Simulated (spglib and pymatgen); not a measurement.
# Al2PH3O7: a form to analyse

The cell below is in an arbitrary setting: basis, origin, orientation and order of atoms are not standard.

```xyz
26
Lattice="13.2734 0.0000 0.0000 -4.6816 4.0641 -4.7761 -1.9551 0.0000 4.7761" Properties=species:S:1:pos:R:3 pbc="T T T"
Al     5.3381     3.2472    -2.6234
Al     7.4684     0.8006     2.2438
Al    -0.7023     0.8006     2.0614
Al    -1.2986     2.4181    -2.6234
H      9.1244     0.8006     0.2541
H      5.4455     2.8082     0.7265
H     -0.4033     0.8006    -0.7250
H     -1.1912     2.8570     0.7265
H     -3.3610     2.8570    -1.1973
H      3.2757     2.8082    -1.1973
O      7.0679     3.4016    -3.3504
O      3.6083     3.4016    -1.8965
O     -0.8118     3.5902    -1.2704
O      9.2765     0.8006     1.2184
O      2.8963     2.0751     0.7996
O      0.1869     0.8006     3.6017
O      6.0766     0.8006     3.4259
O     -1.5239     2.2636     1.4257
O      5.8249     2.0751    -1.2704
O      0.6894     0.8006     0.8793
O     -2.5105     0.8006     3.0868
O      6.5791     0.8006     0.7036
O     10.2450     2.2636    -1.8965
O     -1.7853     3.5902    -3.9765
P      2.1519     0.8006     0.3774
P      6.5692     0.8006    -0.8482
```

Q: Determine the space group and list the independent atoms.

A: Monoclinic, point group 2/m, Pearson symbol mS52; the primitive cell holds 26 atoms. Sites, in one of the equivalent choices of origin:

Space group C2/m (No. 12); a = 13.2734 Å, b = 8.1283 Å, c = 5.1607 Å, α = 90.00°, β = 112.26°, γ = 90.00°

```csv
atom,site,symmetry,x,y,z
Al,4g,2,0.0000,0.1990,0.0000
Al,4i,m,0.3106,0.5000,0.0191
H,4i,m,0.1260,0.0000,0.3975
H,8j,1,0.3886,0.2470,0.2986
P,4i,m,0.3525,0.0000,0.6283
O,4i,m,0.2578,0.0000,0.7334
O,4i,m,0.3039,0.0000,0.3034
O,8j,1,0.0784,0.3432,0.2833
O,4i,m,0.0848,0.0000,0.1956
O,8j,1,0.3921,0.3200,0.1522
```

Coordinates from mp-1193864 of the Materials Project (computed, not measured). Worked out with spglib and pymatgen to 0.01 Å.
